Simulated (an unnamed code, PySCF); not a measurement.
Process, species as SMILES: CCC(=O)O -> [CH2]CC(=O)O + H atom (the C-H bond at the site shown breaks; other sites are not compared here)
Each molecule is optimised on its own at B3LYP-D3(BJ)/def2-TZVP (unnamed code), one conformer each, not searched for the lowest.

Property: bond dissociation energy (0 K, with B3LYP-D3(BJ) harmonic zero-point energies from PySCF), in kJ/mol. Correlated levels leave the core frozen unless marked. Open shells are spin-unrestricted. Spin-orbit coupling is left out. Non-relativistic. Basis-set limits of correlation are two-point, X^-3; Hartree-Fock from the larger set. [CCSD(T)-MP2]/basis is that difference in the basis named.

```tsv
level	program	bond dissociation energy (kJ/mol)
HF/6-31G	unnamed code	306.1
HF/6-31G*	unnamed code	313.5
SVWN5/def2-TZVPD	unnamed code	451.3
revPBE-D3(BJ)/def2-TZVPD	unnamed code + dftd3	397.3
PBE0/def2-SVP	unnamed code	402.2
PBE0/def2-TZVP	unnamed code	401.1
TPSSh/def2-TZVPD	PySCF	408.2
```

Task: What does RI-MP2/CBS(cc-pVTZ,cc-pVQZ)+[CCSD(T)-MP2]/cc-pVTZ (unnamed code) give?

Result: 422.0 kJ/mol, so TPSSh/def2-TZVPD differs from it by -13.8 kJ/mol.
